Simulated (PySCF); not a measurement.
C₃H₇BO₂, SMILES CB(C)C(=O)O. Coordinates come from a PBE-D3(BJ)/def2-SVP optimisation. The values are those of a single conformer.

Computed equilibrium geometry at PBE-D3(BJ)/def2-SVP (PySCF confirms it by a frequency run) as bond lengths and angles (one conformer of several):
Atoms: C1 B2 C3 C4 O5 O6 H7 H8 H9 H10 H11 H12 H13. Bonds (Å): C1–B2 1.569, C1–H7 1.107, C1–H8 1.110, C1–H9 1.116, B2–C3 1.568, B2–C4 1.592, C3–H10 1.108, C3–H11 1.108, C3–H12 1.117, C4–O5 1.225, C4–O6 1.356, O6–H13 0.987. Angles (°): B2–C1–H7 114.6, B2–C1–H8 113.3, B2–C1–H9 105.8, H7–C1–H8 110.0, H7–C1–H9 107.4, H8–C1–H9 105.2, C1–B2–C3 124.2, C1–B2–C4 117.5, C3–B2–C4 118.2, B2–C3–H10 113.8, B2–C3–H11 114.3, B2–C3–H12 105.5, H10–C3–H11 110.1, H10–C3–H12 105.7, H11–C3–H12 106.7, B2–C4–O5 119.5, B2–C4–O6 118.0, O5–C4–O6 122.5, C4–O6–H13 105.8.
Charge 0, spin multiplicity 1.
